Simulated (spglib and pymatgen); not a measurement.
Sr2TmNbO6: a form to analyse

Space group Pnn2 (No. 34); a = 5.9395 Å, b = 8.3554 Å, c = 5.9063 Å, α = β = γ = 90.00°

| atom | site | symmetry | x | y | z |
|---|---|---|---|---|---|
| Sr | 4c | 1 | 0.5192 | 0.2484 | 0.0042 |
| Tm | 2b | ..2 | 0.0000 | 0.5000 | 0.0036 |
| Nb | 2a | ..2 | 0.0000 | 0.0000 | 0.0032 |
| O | 4c | 1 | 0.2497 | 0.5087 | 0.2742 |
| O | 4c | 1 | 0.4866 | 0.2603 | 0.4819 |
| O | 4c | 1 | 0.7694 | 0.0040 | 0.2523 |

Problem. Which lines does a powder of this crystal give with Cu Kα radiation (λ = 1.54184 Å)?

Solution. Simulated powder pattern, Cu Kα, λ = 1.54184 Å (kinematic, ideal powder, no thermal factors, no anomalous dispersion; the 30 strongest lines at most, above 1 %, up to 2θ = 90°):

| 2θ (°) | d (Å) | I/Imax (%) | hkl |
|---|---|---|---|
| 18.33 | 4.841 | 4.4 | (110) |
| 18.40 | 4.823 | 3.8 | (011) |
| 21.21 | 4.188 | 11 | (101) |
| 21.27 | 4.178 | 5.6 | (020) |
| 30.09 | 2.970 | 25 | (200) |
| 30.22 | 2.958 | 100 | (121) |
| 30.26 | 2.953 | 25 | (002) |
| 35.61 | 2.521 | 2.5 | (112) |
| 43.20 | 2.094 | 32 | (202) |
| 43.32 | 2.089 | 16 | (040) |
| 48.64 | 1.872 | 2.6 | (222) |
| 53.52 | 1.712 | 20 | (321) |
| 53.64 | 1.709 | 10 | (240) |
| 53.73 | 1.706 | 21 | (123) |
| 53.75 | 1.705 | 10 | (042) |
| 62.55 | 1.485 | 4.6 | (400) |
| 62.84 | 1.479 | 19 | (242) |
| 62.95 | 1.477 | 4.8 | (004) |
| 71.06 | 1.327 | 4.1 | (402) |
| 71.22 | 1.324 | 8.6 | (323) |
| 71.33 | 1.322 | 4.3 | (204) |
| 71.38 | 1.321 | 8.9 | (161) |
| 79.14 | 1.210 | 4.5 | (440) |
| 79.49 | 1.206 | 4.8 | (044) |
| 86.82 | 1.122 | 4.8 | (521) |
| 87.01 | 1.120 | 5.0 | (442) |
| 87.15 | 1.118 | 5.2 | (361) |
| 87.27 | 1.117 | 5.3 | (244) |
| 87.32 | 1.117 | 5.5 | (163) |
| 87.34 | 1.116 | 5.6 | (125) |

The structure is the DFT-relaxed one (GGA, GGA+U or r2SCAN) of Materials Project entry mp-557387. (spglib and pymatgen; tolerance 0.01 Å.)
